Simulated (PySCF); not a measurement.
Gas-phase reaction: CH3SiH + 4 H2O → SiO(OH)2 + HCHO (formaldehyde) + 4 H2

Energies from PySCF (xtb for GFN2), thermal terms from the rigid-rotor harmonic-oscillator model, ideal gas at 1 bar. † marks an energy on the PBE0/def2-TZVP geometry and frequencies; other levels use their own. MP2 and CCSD(T) freeze the core. 6-31G* has spherical d functions here. All species are closed-shell singlets. B3LYP is the form with VWN-RPA correlation. CH3SiH, SiO(OH)2: computed as isolated molecules; such fragments, hydroxides, amides, oligomers or adducts are transient or little studied in the gas. MP2 isn't extrapolated to the basis-set limit; its ΔH°(298 K) is -174.8 kJ in def2-SVP and -185.9 kJ in def2-TZVPP. CCSD(T) isn't extrapolated to the basis-set limit; its ΔH°(298 K) is -143.1 kJ in def2-SVP and -157.8 kJ in def2-TZVPP. The harmonic model lacks anharmonicity and excited electronic states, which grow with temperature; levels with a mode under 35 cm⁻¹ are left out. Internal rotation in CH3SiH, SiO(OH)2 is treated as a harmonic vibration of one conformer, which makes the entropy rough.

```tsv
level	ΔE electronic, kJ	ΔH°(298 K), kJ	ΔS°(298 K), J/K	ΔG°(2500 K), kJ
B3LYP/def2-TZVP†	-135	-200	16	-339
BLYP/def2-TZVP†	-164	-229	16	-368
CCSD(T)/def2-TZVPP†	-92	-158	16	-297
GFN2-xTB	-219	-292	25	-459
HF/6-31G*	-112	-183	16	-327
MP2/def2-SVP†	-109	-175	16	-314
PBE/def2-SVP	-117	-180	18	-324
PBE/def2-TZVP†	-118	-183	16	-322
PBE0/def2-QZVP†	-56	-122	16	-261
PBE0/def2-SVP†	-58	-123	16	-262
r2SCAN/def2-TZVP†	-153	-218	16	-357
```
ΔH° is lowest at GFN2-xTB and highest at PBE0/def2-QZVP†. No reference value is set beside these.
